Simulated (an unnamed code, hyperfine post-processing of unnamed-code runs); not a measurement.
## Hyperfine shifts in Li2CrO2 from spin-polarised DFT

Aim: the shifts that the unpaired electrons of Cr give to the NMR lines of 7Li and 17O in Li2CrO2 at 340 K.

Method: DFT, PBEsol+U, plane-wave PAW, default files (PAW set soft_2), collinear spin, scalar-relativistic, in the unnamed code.

In doubt: where a d or f shell is part filled, a hybrid can land on a higher state (unnamed code), so the values of those runs are not to be relied on.

**1. Starting point**

The structure is orthorhombic, space group Immm (No. 71). The conventional cell has a = 2.956 Å, b = 3.680 Å, c = 9.778 Å, α = 90.00°, β = 90.00°, γ = 90.00°. Cr has 4 O at 2.04 Å nearest. Nearest to O lie 4 Li at 1.98 to 2.01 Å and 2 Cr at 2.04 Å. Li has 4 O at 1.98 to 2.01 Å nearest. Farther neighbours and most contacts between anions are not listed.

The cell is a computed entry of the Materials Project; it need not be the form that is stable at ambient conditions. The run's cell holds 10 atoms, a multiple of the primitive cell, so that one ion can be reversed against another. The atoms were relaxed beforehand at this level of theory at fixed cell, with all moments parallel.

**2. The ferromagnetic state**

The hyperfine field is read from the state with all Cr moments parallel, which stands for the saturated paramagnet. A Hubbard U holds the open shell closer to the ion than the plain functional does, which changes how much spin reaches the ligands.

input.yaml reads:

```yaml
crystal:
  lattice:
    - [5.911113, 0.0, 0.0]
    - [0.0, -3.680173, 0.0]
    - [-1.47777825, 1.8400865, -4.88920475]
  atoms:
    - { symbol: Cr, position: [0.0, 0.0, 0.0], spin: 4.0 }
    - { symbol: Cr, position: [0.5, 0.0, 0.0], spin: 4.0 }
    - { symbol: O, position: [0.1781145712, 0.8562294387, 0.7124588774] }
    - { symbol: O, position: [0.6781145712, 0.8562294387, 0.7124588774] }
    - { symbol: O, position: [0.3218854288, 0.1437705613, 0.2875411226] }
    - { symbol: O, position: [0.8218854288, 0.1437705613, 0.2875411226] }
    - { symbol: Li, position: [0.3586619936, 0.7173244235, 0.434648847] }
    - { symbol: Li, position: [0.8586619936, 0.7173244235, 0.434648847] }
    - { symbol: Li, position: [0.1413380064, 0.2826755765, 0.565351153] }
    - { symbol: Li, position: [0.6413380064, 0.2826755765, 0.565351153] }
magnetization:
  spin_polarized: true
kpoints:
  mp_grid: { grid: [4, 6, 6] }
scf:
  lower_state_search: "off"
  occupations: { method: fermi_dirac, width: 0.02 }
hamiltonian:
  xc: pbesol
  hubbard: [{ species: Cr, l: d, u_eff: 3.7 }]
output:
  efg:
    contact_densities: true
    quadrupole_moments_barn: { Cr: -0.15, O: -0.02558, Li: -0.0401 }
  forces: false
  write_density: true
  write_potential: true
  elf: true
  volumetric_format: npy
```

On the command line:

```
dft run input.yaml --threads 4 --pin off --max-ram 8192MiB --backend cpu --events-out ev --progress --plain --runs-dir out
```

Numbers of over 12 decimals in the logs are rounded to 6 here.

Output:

```text
[a pick of lines, long numbers rounded; other set-up, energy and force rows are left out]
Functional definition: PBEsol
Crystal: 10 atoms, lattice volume = 106.359 Å³
Basis set: ecut = 420 eV, 2061 PW (Γ)
Symmetry: 8 space group operations
Magnetic group: BNS 71.533 (UNI 631), of the structure as read, at distance tolerance 4.7e-5 Å
k-points: 47 of 144
Functional: x = pbesol(κ = 0.804, μ = 0.123457), c = pbesol(β = 0.046)
SCF iter   1: F=—  HF=-9756.831282 eV  |F-HF|=—  |Δ(HF+E_count)|=         —  Δρ=6.91e-2 (↑6.91e-2 ↓2.23e-2)  dr2=4.21e0  dr2_m=1.18e0  M=8.000 μB ∫|m|=8.844 μB  β_m=0.30  ethr=3.10e-3  ⟨swp⟩=6.1  Hψ=15161  notcnv=0
preconditioner: auto → Resta (q_TF=auto, 2.507 Å⁻¹)  ε∞=4.7  [insulator: Δε(μ)=1.117 eV  Ē_g=11.806 eV  σ=0.020 eV  W_gap=1.00  n_scr=26 (ndim 8)  ℏωp=22.8 eV  f_vac=0.000  D(μ)=0.00/eV (n_scr^D=0)  ε∞_Penn≈4.7]
SCF iter   2: F=—  HF=-9756.749295 eV  |F-HF|=—  |Δ(HF+E_count)|=   8.20e-2  Δρ=3.14e-2 (↑3.14e-2 ↓1.69e-2)  dr2=1.32e0  dr2_m=3.16e-1  M=8.000 μB ∫|m|=8.600 μB  β_m=0.30  ethr=3.10e-3  ⟨swp⟩=2.4  Hψ=7238  notcnv=0  defer=536
SCF iter   3: F=—  HF=-9757.139395 eV  |F-HF|=—  |Δ(HF+E_count)|=   3.90e-1  Δρ=2.08e-2 (↑2.08e-2 ↓1.29e-2)  dr2=8.30e-1  dr2_m=1.32e-1  M=8.000 μB ∫|m|=8.515 μB  β_m=0.65  ethr=2.06e-3  ⟨swp⟩=2.0  Hψ=4578  notcnv=0  defer=536
SCF iter   4: F=—  HF=-9757.676596 eV  |F-HF|=—  |Δ(HF+E_count)|=   5.37e-1  Δρ=7.45e-3 (↑7.45e-3 ↓6.32e-3)  dr2=1.38e-1  dr2_m=5.45e-3  M=8.000 μB ∫|m|=8.363 μB  β_m=0.59  ethr=1.30e-3  ⟨swp⟩=2.7  Hψ=6984  notcnv=0  defer=525
SCF iter   5: F=—  HF=-9757.648474 eV  |F-HF|=—  |Δ(HF+E_count)|=   2.81e-2  Δρ=3.52e-3 (↑3.52e-3 ↓1.56e-3)  dr2=2.57e-2  dr2_m=3.93e-3  M=8.000 μB ∫|m|=8.312 μB  β_m=0.68  ethr=2.15e-4  ⟨swp⟩=2.4  Hψ=7757  notcnv=0  defer=519
SCF iter   6: F=—  HF=-9757.649080 eV  |F-HF|=—  |Δ(HF+E_count)|=   6.06e-4  Δρ=1.32e-3 (↑8.85e-4 ↓1.32e-3)  dr2=3.63e-3  dr2_m=4.25e-4  M=8.000 μB ∫|m|=8.298 μB  β_m=0.73  ethr=4.01e-5  ⟨swp⟩=2.1  Hψ=5745  notcnv=0  defer=517
SCF iter   7: F=—  HF=-9757.649868 eV  |F-HF|=—  |Δ(HF+E_count)|=   7.88e-4  Δρ=3.21e-4 (↑3.21e-4 ↓2.62e-4)  dr2=5.59e-4  dr2_m=5.34e-6  M=8.000 μB ∫|m|=8.292 μB  β_m=0.80  ethr=5.67e-6  ⟨swp⟩=2.0  Hψ=6370  notcnv=0  defer=517
SCF iter   8: F=—  HF=-9757.649970 eV  |F-HF|=—  |Δ(HF+E_count)|=   1.02e-4  Δρ=8.74e-5 (↑8.74e-5 ↓5.72e-5)  dr2=1.14e-5  dr2_m=1.87e-6  M=8.000 μB ∫|m|=8.290 μB  β_m=0.90  ethr=8.73e-7  ⟨swp⟩=2.0  Hψ=5764  notcnv=0  defer=515
SCF iter   9: F=—  HF=-9757.649987 eV  |F-HF|=—  |Δ(HF+E_count)|=   1.71e-5  Δρ=3.47e-5 (↑2.81e-5 ↓3.47e-5)  dr2=2.82e-6  dr2_m=3.15e-7  M=8.000 μB ∫|m|=8.291 μB  β_m=0.95  ethr=1.77e-8  ⟨swp⟩=2.1  Hψ=5828  notcnv=0  defer=515
SCF iter  10: F=—  HF=-9757.649989 eV  |F-HF|=—  |Δ(HF+E_count)|=   1.51e-6  Δρ=1.48e-5 (↑1.48e-5 ↓3.49e-6)  dr2=2.76e-7  dr2_m=4.72e-8  M=8.000 μB ∫|m|=8.291 μB  β_m=0.98  ethr=4.41e-9  ⟨swp⟩=2.1  Hψ=5338  notcnv=0  defer=515
SCF iter  11: F=-9757.649989 eV  HF=-9757.649989 eV  |F-HF|=2.30e-9  |Δ(HF+E_count)|=   1.57e-9  Δρ=2.20e-6 (↑2.20e-6 ↓8.72e-7)  dr2=5.81e-9  dr2_m=1.15e-9  M=8.000 μB ∫|m|=8.291 μB  ethr=1.56e-10  ⟨swp⟩=8.8  Hψ=14141  notcnv=0
SCF 1 converged in 11 iterations: F = -9757.649989 eV  dr2 = 5.81e-9
SCF converged after 11 iterations
Magnetization: 8.0000 μB (36.0000 up, 28.0000 down)
Absolute magnetization: 8.3018 μB (∫|ρ↑−ρ↓|, with the PAW one-centre terms)
Per-site moments (μB) at R_I (Å): [(3.012395, 0.841362), (3.012395, 0.841362), (-0.010198, 0.814959), (-0.010198, 0.814959), (-0.010198, 0.814959), (-0.010198, 0.814959), (0.00144783, 0.814959), (0.00144783, 0.814959), (0.00144783, 0.814959), (0.00144783, 0.814959)]
Free energy (F): -9757.649989 eV
Fermi energy:    6.964749 eV
--- PAW observables at the nuclei: V_zz in 10²¹ V/m², potentials from the cell's mean, atoms counted from 1 ---
  atom   1  Cr V_zz =    +5.186253   η = 0.1613   by run symmetry: allowed   C_q = -18.8105 MHz
            electrostatic potential = -2855.309179 V   contact ρ = 76133.644623 e/Å³   contact ρ_s (e/Å³): all electrons +0.222070, valence +6.908829
  atom   2  Cr V_zz =    +5.186253   η = 0.1613   by run symmetry: allowed   C_q = -18.8105 MHz
            electrostatic potential = -2855.309179 V   contact ρ = 76133.644623 e/Å³   contact ρ_s (e/Å³): all electrons +0.222070, valence +6.908829
  atom   3  O  V_zz =    -2.126100   η = 0.3345   by run symmetry: allowed   C_q = +1.3150 MHz
            electrostatic potential = -620.855569 V   contact ρ = 2142.061880 e/Å³   contact ρ_s (e/Å³): all electrons -0.191076, valence -0.205837
  atom   4  O  V_zz =    -2.126100   η = 0.3345   by run symmetry: allowed   C_q = +1.3150 MHz
            electrostatic potential = -620.855569 V   contact ρ = 2142.061880 e/Å³   contact ρ_s (e/Å³): all electrons -0.191076, valence -0.205837
  atom   5  O  V_zz =    -2.126100   η = 0.3345   by run symmetry: allowed   C_q = +1.3150 MHz
            electrostatic potential = -620.855569 V   contact ρ = 2142.061880 e/Å³   contact ρ_s (e/Å³): all electrons -0.191076, valence -0.205837
  atom   6  O  V_zz =    -2.126100   η = 0.3345   by run symmetry: allowed   C_q = +1.3150 MHz
            electrostatic potential = -620.855569 V   contact ρ = 2142.061880 e/Å³   contact ρ_s (e/Å³): all electrons -0.191076, valence -0.205837
  atom   7  Li V_zz =    -0.158454   η = 0.3908   by run symmetry: allowed   C_q = +0.1536 MHz
            electrostatic potential = -168.945461 V   contact ρ = 93.112121 e/Å³   contact ρ_s (e/Å³): all electrons -0.004816, valence -0.004713
  atom   8  Li V_zz =    -0.158454   η = 0.3908   by run symmetry: allowed   C_q = +0.1536 MHz
            electrostatic potential = -168.945461 V   contact ρ = 93.112121 e/Å³   contact ρ_s (e/Å³): all electrons -0.004816, valence -0.004713
  atom   9  Li V_zz =    -0.158454   η = 0.3908   by run symmetry: allowed   C_q = +0.1536 MHz
            electrostatic potential = -168.945461 V   contact ρ = 93.112121 e/Å³   contact ρ_s (e/Å³): all electrons -0.004816, valence -0.004713
  atom  10  Li V_zz =    -0.158454   η = 0.3908   by run symmetry: allowed   C_q = +0.1536 MHz
            electrostatic potential = -168.945461 V   contact ρ = 93.112121 e/Å³   contact ρ_s (e/Å³): all electrons -0.004816, valence -0.004713
--- Band table (eV; the first three rows and the last of 94) ---
  k-point 0 ↑: bands = ["-65.0750", "-65.0666", "-37.1252", "-37.0389", "-37.0372", "-36.9763", "-36.6649", "-36.6123", "-36.5895", "-36.5356", "-36.5020", "-36.4915", "-11.2911", "-10.5172", "-10.5008", "-10.4600", "0.6247", "0.6874", "1.9454", "2.0028", "2.3329", "2.9022", "3.1507", "3.3124", "3.4743", "3.8818", "4.1028", "4.2367", "4.4540", "4.6534", "4.7617", "4.9226", "5.0894", "5.7992", "5.8902", "5.9838", "9.2901", "9.9637", "10.1417", "11.2238", "12.1684", "12.7835", "13.9278", "16.1250", "16.2987", "16.6437"]
  k-point 1 ↑: bands = ["-65.0751", "-65.0666", "-37.1256", "-37.0390", "-37.0371", "-36.9766", "-36.6649", "-36.6112", "-36.5895", "-36.5356", "-36.5020", "-36.4915", "-11.2514", "-10.5176", "-10.5090", "-10.5004", "0.6775", "0.7502", "1.9912", "2.0943", "2.3341", "2.9656", "3.0102", "3.4192", "3.4558", "3.6821", "4.0742", "4.2322", "4.4617", "4.4879", "4.6432", "4.9229", "5.0102", "5.8000", "5.9762", "6.0190", "9.5341", "10.0529", "10.1250", "11.3038", "12.1717", "12.8209", "14.0154", "15.9109", "16.2948", "16.6501"]
  k-point 2 ↑: bands = ["-65.0753", "-65.0666", "-37.1263", "-37.0390", "-37.0371", "-36.9770", "-36.6649", "-36.6090", "-36.5895", "-36.5357", "-36.5020", "-36.4915", "-11.1516", "-10.6269", "-10.5176", "-10.5004", "0.6775", "1.0428", "1.9912", "2.3341", "2.3583", "3.0102", "3.1212", "3.2406", "3.4193", "3.4389", "4.0063", "4.0742", "4.2322", "4.3832", "4.4879", "4.8864", "4.9236", "5.8000", "5.9762", "6.2394", "10.0981", "10.1250", "10.2272", "11.3853", "12.1717", "12.8209", "14.0154", "15.9109", "16.2948", "16.4564"]
  k-point 46 ↓: bands = ["-61.4410", "-61.4410", "-37.0400", "-37.0393", "-37.0385", "-37.0378", "-33.2264", "-33.2264", "-33.2151", "-33.2151", "-32.5353", "-32.5353", "-10.7701", "-10.7699", "-10.5303", "-10.5301", "2.3650", "2.4480", "2.6459", "2.7686", "3.0506", "3.1029", "3.1976", "3.3649", "3.5465", "3.8152", "4.0951", "4.2117", "10.8166", "10.8954", "11.1564", "11.2305", "11.3304", "11.3481", "11.7211", "11.7615", "12.0760", "12.0789", "12.1100", "12.1461", "14.2089", "14.5868", "14.9219", "15.5799", "16.5546", "17.1889"]
Occupation matrices written to <dir>
```

Wall time 8.3 s (4 threads of Arm Neoverse V2, shared host); peak memory 0.73 GiB.

The cell holds 8.00 μB on 2 Cr, so S = 2.00. The contact field is B = (2μ₀/3) μB ρ_s, 7.769 T for 1 e/Å³, and A_iso = γB/(2πS) sums over all ions. The valence part leaves out the polarisation of the shells that the files keep in the core (H has none; for Li and Na most or all inner electrons count as valence):

```
site  atom  atoms in cell                                           links to Cr  field (T)  valence part (T)  A_iso (MHz)
  Li     7              4  7 Cr through links of 86° (2), 105° (4) and 179° (2)    -0.0374           -0.0366       -0.310
   O     3              4                              bonded to 2 Cr at 2.04 Å      -1.48             -1.60         4.29
```

Spin density in the ac plane at fractional y = 0.000, with atoms of Cr within 0.2 Å of it.

Ten even steps from '_' (0.0 e/Å³) to '@' (4.7 e/Å³), each cell a mean:
```
**..________..++**..________..++
..____________....____________..
________________________________
________________________________
________________________________
________________________________
________________________________
________________________________
________________________________
________________________________
________________________________
________________________________
==..__________..==..__________..
@@==..______..**@@==..______..**
```
Columns run along a (5.9 Å), rows up along c (5.4 Å). Atoms in or near the plane, at fractional coordinates: Cr at (0.00, 0.00), Cr at (0.50, 0.00).

**3. One ion reversed at a time**

Above the ordering point the moments are not free: their couplings set the Weiss constant, which scales every shift. Reversing one ion measures these couplings, and shows at once how much of each shift that ion sends.

Changes to input.yaml since step 2:

```diff
@@ -6,4 +6,4 @@
   atoms:
-    - { symbol: Cr, position: [0.0, 0.0, 0.0], spin: 4.0 }
-    - { symbol: Cr, position: [0.5, 0.0, 0.0], spin: 4.0 }
+    - { symbol: Cr, position: [0.0, 0.0, 0.0], spin: -3.0 }
+    - { symbol: Cr, position: [0.5, 0.0, 0.0], spin: 3.0 }
     - { symbol: O, position: [0.1781145712, 0.8562294387, 0.7124588774] }
@@ -31,5 +31 @@
   forces: false
-  write_density: true
-  write_potential: true
-  elf: true
-  volumetric_format: npy
```

Output:

```text
[a pick of lines, long numbers rounded; other set-up, energy and force rows are left out]
[...]
atom   1  Cr V_zz =    +5.153984   η = 0.1203   by run symmetry: allowed   C_q = -18.6934 MHz
[...]
atom   2  Cr V_zz =    +5.153984   η = 0.1203   by run symmetry: allowed   C_q = -18.6934 MHz
[...]
atom   3  O  V_zz =    -2.085155   η = 0.4728   by run symmetry: allowed   C_q = +1.2897 MHz
[...]
atom   4  O  V_zz =    -2.085155   η = 0.4728   by run symmetry: allowed   C_q = +1.2897 MHz
[...]
atom   5  O  V_zz =    -2.085155   η = 0.4728   by run symmetry: allowed   C_q = +1.2897 MHz
[...]
atom   6  O  V_zz =    -2.085155   η = 0.4728   by run symmetry: allowed   C_q = +1.2897 MHz
[...]
atom   7  Li V_zz =    -0.158286   η = 0.3916   by run symmetry: allowed   C_q = +0.1535 MHz
[...]
atom   8  Li V_zz =    -0.158286   η = 0.3916   by run symmetry: allowed   C_q = +0.1535 MHz
[...]
atom   9  Li V_zz =    -0.158286   η = 0.3916   by run symmetry: allowed   C_q = +0.1535 MHz
[...]
atom  10  Li V_zz =    -0.158286   η = 0.3916   by run symmetry: allowed   C_q = +0.1535 MHz
[...]
Occupation matrices written to <dir>
```

Run time: 4.5 s. Hardware: 4 threads; peak memory 0.7 GiB; 16 s of CPU time.

The parallel state has -9757.6500 eV at zero smearing. Each flip reverses one ion with all its periodic images. It gives an energy and, by half the change of the contact field, the share of that set of ions in each shift at 340 K (ppm; atoms of one site can get unlike shares):

```
atom reversed  energy (eV)  change (meV)          Li              O
          Cr1   -9757.7241         -74.1  -318 / 170  -2950 / -2920
```

In mean-field theory Θ = ΔE (S + 1) / (6 S k_B): Θ = -215 K. Couplings between an ion and its own images are missing, but in this cell they lie beyond the nearest magnetic neighbours. Θ = 0 is used for the shifts.

**4. The ladder of functionals**

Spin transfer to the ligands hangs on how far the functional delocalises the open shell, so other levels show how much the fields depend on it.

Contact fields (T) with all moments parallel; times on 4 threads of Arm Neoverse V2, shared host. PBE0 ran on a 3×4×4 mesh, against 4×6×6 for the first row. Each level takes the cutoff that its files ask for.

```
              level  moment (μB)   time       Li       O
PBEsol +U Cr 3.7 eV         8.00  8.3 s  -0.0374   -1.48
PBEsol +U Cr 2.5 eV         8.00  8.9 s  -0.0221  -0.997
  r2SCAN +U Cr 2 eV         8.00   20 s   -0.114   0.281
    PBE0 (in doubt)         8.00   55 s  -0.0481  -0.101
```

**5. Scaling to the paramagnet**

The shift is δ = B · g μB (S + 1) / (3 k_B (T − Θ)) with g = 2; at 340 K and Θ = 0 K one tesla gives 3951 ppm. The anisotropy is a sum over point dipoles on the Cr ions, scaled alike; on atoms bound to Cr, spin in their own p shell adds an anisotropy that this leaves out.

```
site  nucleus  δ_iso (ppm)  with the calculated Θ  reduced anisotropy (ppm)  asymmetry
  Li      7Li         -148                    -91                      1860       0.14
   O      17O        -5870                  -3590                     -3120       0.01
```

The reduced anisotropy is δ_zz − δ_iso, with zz the principal value farthest from δ_iso. The Weiss constant adds its own doubt: exchange couplings from semilocal functionals with a U can miss even their sign, and a Θ lower by 100 K would lower every shift by 23 %.

7Li MAS at 2.35 T (38.9 MHz), 62.5 kHz, 340 K; contact and dipolar shift alone, no orbital or quadrupolar part; lines under 1.5 % of the strongest are left out. NMR lines, with heights relative to the strongest:

```
position (ppm)      label  intensity
       -1755.0      Li -1         11
        -147.8  Li centre        100
        1459.3      Li +1        8.0
        3066.5      Li +2        2.3
```

**6. A run that failed**

One trial run was spoilt on purpose (a cutoff far too low).

Changes to input.yaml since step 3:

```diff
@@ -6,4 +6,4 @@
   atoms:
-    - { symbol: Cr, position: [0.0, 0.0, 0.0], spin: -3.0 }
-    - { symbol: Cr, position: [0.5, 0.0, 0.0], spin: 3.0 }
+    - { symbol: Cr, position: [0.0, 0.0, 0.0], spin: 4.0 }
+    - { symbol: Cr, position: [0.5, 0.0, 0.0], spin: 4.0 }
     - { symbol: O, position: [0.1781145712, 0.8562294387, 0.7124588774] }
@@ -23,2 +23,3 @@
   occupations: { method: fermi_dirac, width: 0.02 }
+  max_iter: 50
 hamiltonian:
@@ -30,2 +31,4 @@
     quadrupole_moments_barn: { Cr: -0.15, O: -0.02558, Li: -0.0401 }
-  forces: false
+  forces: true
+basis:
+  ecutwfc: 30
```

Output:

```text
Warning: basis.ecutwfc = 30 eV is below the records' recommended 420 eV, and the density's cutoff is lower with it unless basis.ecutrho_ratio is high enough to keep the records' density cutoff: compare with a run at a higher cutoff
Cr: projections on atomic orbitals take those of the free atom [Ne] 3s2 3p6 3d5 4s1, of charge +0.00 (hamiltonian.pseudopotentials.projection_atoms); the dataset's partial waves leave at most 7.0e-7 of an orbital's norm unspanned inside its sphere
O: projections on atomic orbitals take those of the free atom [He] 2s2 2p4, of charge +0.00 (hamiltonian.pseudopotentials.projection_atoms); the dataset's partial waves leave at most 1.9e-8 of an orbital's norm unspanned inside its sphere
Li: projections on atomic orbitals take those of the free atom 1s2 2s1, of charge +0.00 (hamiltonian.pseudopotentials.projection_atoms); the dataset's partial waves leave at most 8.9e-11 of an orbital's norm unspanned inside its sphere
Engine: dft, aarch64-unknown-linux-gnu
Pseudopotentials: kind: paw
Pseudopotential: Cr, paw, valence charge 14, recommended cutoff 420 eV (normal), Cr.paw
Pseudopotential: O, paw, valence charge 6, recommended cutoff 420 eV (normal), O.paw
Pseudopotential: Li, paw, valence charge 3, recommended cutoff 420 eV (normal), Li.paw
[... 1 set-up line left out ...]
  exchange = pbesol_x
  correlation = pbesol_c
Error: the overlap matrix of the Hubbard term's all-electron orbitals has the eigenvalue -7.3e-2, so they cannot be made orthonormal, and this SCF or pass stopped before solving anything. Leave out the most diffuse orbitals (hamiltonian.pseudopotentials.exclude_wavefunctions), or set hamiltonian.hubbard.projectors: all-electron-atomic or ortho-atomic, with a U determined for those projectors
```

Run time: 0.53 s. Hardware: 4 threads; peak memory 0.2 GiB.

The program refused it. It gives no fields.

**7. Summary of results**

```yaml
spin_of_cr: 2.00
weiss_constant_mean_field_rough_not_used: -215 K
7li_contact_shift_at_340_k_theta_0_k: -148 ppm
17o_contact_shift_at_340_k_theta_0_k: -5870 ppm
```

**Reading.** At 340 K the Cr moments shift 7Li on Li by -148 ppm and 17O on O by -5870 ppm, scaled with a pure Curie law. No measured Weiss constant is at hand, and the one from single flips is too rough to scale with, so the shifts are given for a pure Curie law; the couplings found are strong, so their size is uncertain by a factor of two or more. The calculated Θ of -215 K would multiply them by 0.61. Over the levels shown that keep the moment and carry no mark, the field at Li runs from -0.114 T (r2SCAN +U Cr 2 eV) to -0.0221 T (PBEsol +U Cr 2.5 eV); among the sites in the table it changes sign at O. On O the levels differ even in sign, so neither size nor sign of that shift is settled. 1 further run of this session (trial settings, or flips that did not finish) is not shown. The shift of Li is negative: the spin density at the nucleus is opposite to the Cr moments, the mark of spin polarisation outweighing delocalisation. All this holds only well above the ordering temperature and the strongest exchange, neither of which is computed. The orbital (chemical) shift and the pseudocontact shift from g anisotropy are not included. For anions bound to the magnetic ion the point-dipole anisotropy lacks the spin in their own p orbitals, and their lines are broad and relax fast. The dipole sum is for a spherical crystallite; bulk susceptibility, which broadens real lines, and quadrupolar couplings are left out.

[Logs are printed without paths, hosts, clocks, repeated set-up lines and the standing remarks that a program may print on its own settings, such as how far it seeks lower states.]

[Hosts, paths, dates, database ids (printed as entryN), source tags and the programs' standing remarks are cut or masked in the printed files.]
